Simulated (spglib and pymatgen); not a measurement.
# Li$_{8}$CeO$_{6}$: a form to analyse

```
CELL_PARAMETERS angstrom
      2.78363     1.60713     5.34484
     -2.78363     1.60713     5.34484
      0.00000    -3.21426     5.34484
ATOMIC_POSITIONS crystal
  Li 0.35487 0.35487 0.35487
  Li 0.64513 0.64513 0.64513
  Li 0.50381 0.89633 0.22734
  Li 0.49619 0.10367 0.77266
  Li 0.22734 0.50381 0.89633
  Li 0.77266 0.49619 0.10367
  Li 0.89633 0.22734 0.50381
  Li 0.10367 0.77266 0.49619
  Ce 0.00000 0.00000 0.00000
  O  0.24193 0.89891 0.60166
  O  0.75807 0.10109 0.39834
  O  0.60166 0.24193 0.89891
  O  0.39834 0.75807 0.10109
  O  0.89891 0.60166 0.24193
  O  0.10109 0.39834 0.75807
```

Give the reciprocal lattice vectors (with 2π) and the volume of the Brillouin zone.

rows in 1/Å:
```
 1.1286   0.6516   0.3919
-1.1286   0.6516   0.3919
 0.0000  -1.3032   0.3919
```

Zone volume 1.729 Å⁻³.

How many irreducible k-points remain of a Γ-centred 10×10×10 mesh, with time reversal?

172 of 1000.

Give a standard band path and its points in this reciprocal basis.

One answer among several that fit: the path of Hinuma et al. (seekpath, lattice type hR1): Γ–T, T–H_2, H_0–L, L–Γ, Γ–S_0, S_2–F, F–Γ.

| point | k1 | k2 | k3 |
|---|---|---|---|
| Γ | 0.0000 | 0.0000 | 0.0000 |
| T | 0.5000 | 0.5000 | 0.5000 |
| H_2 | 0.7731 | 0.2269 | 0.5000 |
| H_0 | 0.5000 | -0.2269 | 0.2269 |
| L | 0.5000 | 0.0000 | 0.0000 |
| S_0 | 0.3635 | -0.3635 | 0.0000 |
| S_2 | 0.6365 | 0.0000 | 0.3635 |
| F | 0.5000 | 0.0000 | 0.5000 |

Structure: Materials Project mp-8611, relaxed with DFT. Worked out with spglib and pymatgen to 0.01 Å.
